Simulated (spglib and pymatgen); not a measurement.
**Cr₆Si₇Ni₁₆: one structure**

The cell below is in an arbitrary setting: basis, origin, orientation and order of atoms are not standard.

```xyz
29
Lattice="-8.1648 7.0800 -2.3168 -2.0542 4.2112 -6.2550 5.0147 -6.3878 -10.8299" Properties=species:S:1:pos:R:3 pbc="T T T"
Cr     0.0392     0.3385    -3.9418
Cr    -5.8277     6.3396    -7.7395
Cr    -1.2425     2.9660    -7.8445
Cr    -5.0552     4.7560    -5.3873
Cr    -1.6547     1.6427   -10.4362
Cr     1.6533    -2.9360    -9.7228
Ni    -1.8059     0.8877    -6.0124
Ni    -4.4407     3.2345   -15.9186
Ni     3.5372    -4.0741   -11.1077
Ni    -2.5649     2.0375   -14.7538
Ni     0.1394    -0.3075   -13.9865
Ni    -2.1950     3.2254   -12.4275
Ni    -3.7254     2.5522    -6.5571
Ni    -6.7333     6.4477   -10.4157
Ni     1.8045    -2.1810   -14.1465
Ni    -4.8137     4.7832    -9.8710
Ni     0.5094     0.8803   -11.6601
Ni    -3.3524     1.0034   -12.6047
Ni     0.8329    -1.7291   -11.8750
Ni    -3.5385     2.7807    -9.0513
Ni    -1.4328    -0.6611   -12.0600
Ni    -0.8342     0.4357    -8.2839
Si    -4.0831     2.8933   -11.2379
Si    -7.6175     8.1928    -8.9504
Si    -3.5351     4.6528    -7.7920
Si    -0.0007    -0.6467   -10.0795
Si    -2.5080     2.5472    -4.6645
Si    -5.1102     4.9989   -14.3653
Si    -1.0278     1.4589   -13.2070
```

Q: Reduce this cell to its standard setting and name the space group.

A: Cubic, point group m-3m, Pearson symbol cF116; the primitive cell holds 29 atoms. Sites, in one of the equivalent choices of origin:

Space group Fm-3m (No. 225); a = b = c = 11.053 Å, α = β = γ = 90.00°

```
atom  site  symmetry       x       y       z
----  ----  --------  ------  ------  ------
Cr     24e      4m.m  0.0000  0.0000  0.1880
Si      4b      m-3m  0.5000  0.5000  0.5000
Si     24d      m.mm  0.0000  0.2500  0.2500
Ni     32f       .3m  0.1656  0.1656  0.1656
Ni     32f       .3m  0.3824  0.3824  0.3824
```

Coordinates from mp-541940 of the Materials Project (computed, not measured). By spglib and pymatgen, symprec 0.01 Å.
